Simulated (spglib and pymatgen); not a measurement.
## Er2(B2Rh3)3 in P6/mmm

Space group P6/mmm (No. 191); a = b = 5.5517 Å, c = 8.5252 Å, α = β = 90.00°, γ = 120.00°

```tsv
atom	site	symmetry	x	y	z
Er	2e	6mm	0.0000	0.0000	0.2946
B	2c	-6m2	0.3333	0.6667	0.0000
B	4h	3m.	0.3333	0.6667	0.3323
Rh	6i	2mm	0.5000	0.5000	0.1644
Rh	3g	mmm	0.5000	0.5000	0.5000
```

**Question.** How many optical modes are there at Γ, of which symmetry, and which show in IR and Raman spectra?

**Answer.** Point group 6/mmm, 17 atoms in the primitive cell, 51 modes. Γ = 3A1g + 3B1g + B2g + 4E1g + 3E2g + 5A2u + 2B1u + 3B2u + 7E1u + 3E2u. Acoustic: A2u + E1u. IR active: 4A2u + 6E1u. Raman active: 3A1g + 4E1g + 3E2g. Silent: 3B1g + B2g + 2B1u + 3B2u + 3E2u. (Labels as in phonopy's character tables, standard setting.)

Structure: Materials Project mp-1225103, relaxed with DFT. By spglib and pymatgen, symprec 0.01 Å.
